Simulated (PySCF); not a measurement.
C4H6ClF. Atoms are numbered in the order given.

```xyz
12

C      1.5484    -0.3998     0.9163
C      0.5885     0.0271     0.1023
Cl     0.6917     1.5606    -0.7145
C     -0.6808    -0.7312    -0.2208
C     -1.9322    -0.0484     0.3041
F     -0.5912    -1.9936     0.3378
H      1.4397    -1.3741     1.3965
H      2.4413     0.1992     1.1060
H     -0.7383    -0.8535    -1.3175
H     -1.8712     0.0436     1.3990
H     -2.0328     0.9553    -0.1320
H     -2.8196    -0.6432     0.0430
```
Charge 0, spin multiplicity 1.

Geometry: ωB97X-D3(BJ)/def2-SVP. The structure was generated by enumeration; whether it is a known compound was not checked. The values are those of a single conformer.

Level of theory: PBE0/def2-TZVP (PySCF).

Atomic charges (e):

```
atom  Löwdin    Mulliken    IAO  meta-Löwdin
----  ------  ----------  -----  -----------
C1     -0.20       -0.31  -0.34        -0.28
C2     -0.48        0.05  -0.02         0.01
Cl3     0.40       -0.11  -0.04        -0.06
C4     -0.37  (withheld)   0.19         0.21
C5     -0.29  (withheld)  -0.44        -0.35
F6      0.12       -0.22  -0.33        -0.32
H7      0.14  (withheld)   0.18         0.15
H8      0.13  (withheld)   0.17         0.14
H9      0.15        0.10   0.15         0.12
H10     0.13  (withheld)   0.16         0.13
H11     0.13  (withheld)   0.16         0.13
H12     0.13  (withheld)   0.16         0.13
```

Task: Complete the blanks. (Estimate from the structure and the level; the computed values follow.)

Result: 
- C4, Mulliken: 0.15
- C5, Mulliken: -0.37
- H7, Mulliken: 0.16
- H8, Mulliken: 0.15
- H10, Mulliken: 0.13
- H11, Mulliken: 0.14
- H12, Mulliken: 0.14

Computed Mayer and Wiberg (Löwdin basis) orders of the bonds:
```tsv
bond	Mayer	Wiberg
C1–C2	1.93	2.12
C2–Cl3	1.03	1.64
C2–C4	0.96	1.15
C4–C5	1.00	1.26
C4–F6	1.02	1.60
C1–H7	0.93	0.87
C1–H8	0.94	0.88
C4–H9	0.95	0.82
C5–H10	0.96	0.89
C5–H11	0.95	0.89
C5–H12	0.96	0.90
```
